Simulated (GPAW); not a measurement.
Entries from a set of simulations; values are calculated unless marked as measured.

```json
{"subject": "A GW chain in GPAW: AlN (P6_3mc)", "lattice_ang": [[3.113, -0.0, 0.0], [-1.5565, 2.6959, 0.0], [0.0, 0.0, 4.981]], "atoms": [["Al", 0.3333, 0.6667, 0.0], ["Al", 0.6667, 0.3333, 0.5], ["N", 0.3333, 0.6667, 0.38], ["N", 0.6667, 0.3333, 0.88]], "method": "DFT, LDA, plane waves, PAW (and 1 further level or step)", "program": "GPAW 26.7.0", "settings_of_one_run": "cutoff 600 eV, GPAW PAW setups 1.2.1 data release, 6×6×4 k-mesh, nbands 503", "cost": "4 runs, 4.9 min in all on 4 MPI ranks of Intel Xeon Platinum 8488C (Sapphire Rapids), shared host (the runs of this entry)", "notes": "The database entry behind the starting cell differs from later determinations by our own check (inner coordinate u about 0.002 short). The cell and positions come from the Crystallography Open Database and are kept as given unless a step says otherwise. Bands and cutoff are finite, so the gap is not at the basis limit. The miss can reach some tenths of an eV and take either sign; the mesh is an error of its own.", "results": {"lda_gap": "4.25 eV, direct", "g0w0_gap_on_the_mesh": "5.84 eV", "gw_settings": "6×6×4 mesh, 229 bands, screening to 180 eV, Godby-Needs plasmon pole", "known_limits": "not at the basis limit"}}
```

[Paths, hosts, dates, memory and timing lines, banners, echoed tables and standing remarks are left out of the program output.]

[Logs are printed without paths, hosts, clocks, repeated set-up lines and the standing remarks that a program may print on its own settings, such as how far it seeks lower states.]

[Runs of the session that timed out or met a known fault of the program may be left out.]

[Hosts, paths, dates, database ids (printed as entryN), source tags and the programs' standing remarks are cut or masked in the printed files.]
